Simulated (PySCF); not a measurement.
Gas-phase reaction: CH3Cl + CH4 = C2H3Cl + 2 H2

Computed with PySCF and rigid-rotor harmonic-oscillator thermochemistry at 1 bar. † marks an energy on the PBE0/def2-TZVP geometry and frequencies; other levels use their own. MP2 and CCSD(T) freeze the core. 6-31G* has spherical d functions here. All species are closed-shell singlets. MP2 isn't extrapolated to the basis-set limit; its ΔH°(298 K) is 187.5 kJ in def2-SVP and 181.4 kJ in def2-TZVPP. CCSD(T) isn't extrapolated to the basis-set limit; its ΔH°(298 K) is 184.5 kJ in def2-SVP and 180.7 kJ in def2-TZVPP. The harmonic model lacks anharmonicity and excited electronic states, which grow with temperature; levels with a mode under 35 cm⁻¹ are left out.

```csv
level,"ΔE electronic, kJ","ΔH°(298 K), kJ","ΔS°(298 K), J/K","ΔG°(2000 K), kJ"
CCSD(T)/def2-TZVPP†,224,181,104,-78
HF/6-31G*,265,218,103,-41
MP2/def2-TZVPP†,224,181,104,-77
PBE0/def2-TZVP,239,196,104,-62
LDA/def2-TZVP†,241,198,104,-60
ωB97M-V/def2-TZVP†,227,184,104,-74
ωB97X-V/def2-TZVP†,235,192,104,-66
```
ΔH° is lowest at CCSD(T)/def2-TZVPP† and highest at HF/6-31G*. No reference value is set beside these.
